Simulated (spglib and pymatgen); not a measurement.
Space group I4/mcm (No. 140); a = 7.022 Å, b = 7.022 Å, c = 5.812 Å, α = 90.00°, β = 90.00°, γ = 90.00°

| atom | site | symmetry | x | y | z |
|---|---|---|---|---|---|
| Pt | 4a | 422 | 0.0000 | 0.0000 | 0.2500 |
| Pb | 8h | m.2m | 0.1607 | 0.3393 | 0.0000 |

Task: How many optical modes are there at Γ, of which symmetry, and which show in IR and Raman spectra?

Result: Point group 4/mmm, 6 atoms in the primitive cell, 18 modes. Γ = A1g + 2A2g + B1g + B2g + 2Eg + 2A2u + B1u + 3Eu. Acoustic: A2u + Eu. IR active: A2u + 2Eu. Raman active: A1g + B1g + B2g + 2Eg. Silent: 2A2g + B1u. (Labels as in phonopy's character tables, standard setting.)

The structure is the DFT-relaxed one (GGA, GGA+U or r2SCAN) of Materials Project entry mp-21318. By spglib and pymatgen, symprec 0.01 Å.
